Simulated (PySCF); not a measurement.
Gas-phase reaction: 2 SnO + 6 H ⇌ Sn(OH)₂ + SnH₄

Computed with PySCF (xtb for GFN2) and rigid-rotor harmonic-oscillator thermochemistry at 1 bar. † marks an energy on the PBE0/def2-TZVP geometry and frequencies; other levels use their own. CCSD(T) freezes the core. Open shells (unrestricted): H (multiplicity 2); the rest are closed-shell singlets. GFN2 has no spin-polarisation term. Sn: scalar-relativistic def2 core potential, no spin-orbit coupling. Sn(OH)₂: computed as isolated molecules; such fragments, hydroxides, amides, oligomers or adducts are transient or little studied in the gas. CCSD(T) isn't extrapolated to the basis-set limit. Warning, large T1 diagnostic: SnO (CCSD(T)/def2-TZVPP†).

| level | ΔH°(298 K), kJ |
|---|---|
| BLYP/def2-TZVP† | -1485 |
| CCSD(T)/def2-TZVPP† | -1573 |
| GFN2-xTB | (withheld) |
| HF/def2-TZVP† | -1398 |
| PBE/def2-TZVP† | -1492 |
| PBE0/def2-SVP† | (withheld) |
| LDA/def2-TZVP† | (withheld) |
| ωB97M-V/def2-TZVP† | -1620 |
| ωB97X-V/def2-TZVP† | (withheld) |

Complete the blanks.


- GFN2-xTB, ΔH°(298 K), kJ: -1755
- PBE0/def2-SVP†, ΔH°(298 K), kJ: -1579
- LDA/def2-TZVP†, ΔH°(298 K), kJ: -1711
- ωB97X-V/def2-TZVP†, ΔH°(298 K), kJ: -1619
